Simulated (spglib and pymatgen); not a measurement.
Space group P-6 (No. 174); a = 7.8060 Å, b = 7.8060 Å, c = 3.5623 Å, α = 90.00°, β = 90.00°, γ = 120.00°

```tsv
atom	site	symmetry	x	y	z
Tm	3k	m..	0.6221	0.0392	0.5000
In	3j	m..	0.0018	0.2572	0.0000
In	1c	-6..	0.3333	0.6667	0.0000
Co	1b	-6..	0.0000	0.0000	0.5000
Co	1e	-6..	0.6667	0.3333	0.0000
```

**Question.** Describe the stacking of atomic layers parallel to (001) and the surface mesh of an ideal cut.

**Answer.** Surface mesh 7.806 Å × 7.806 Å, angle 120.0°, area 52.77 Å². The stacking repeats (up to a lateral shift) every 3.562 Å. Layers (atoms within 0.1 Å grouped), per mesh:

| layer | height (Å) | atoms | gap to next (Å) |
|---|---|---|---|
| 1 | 0.00 | Co Tm3 | 1.78 |
| 2 | 1.78 | Co In4 | 1.78 |

The structure is the DFT-relaxed one (GGA, GGA+U or r2SCAN) of Materials Project entry mp-1206804. Analysis: spglib and pymatgen, 0.01 Å.
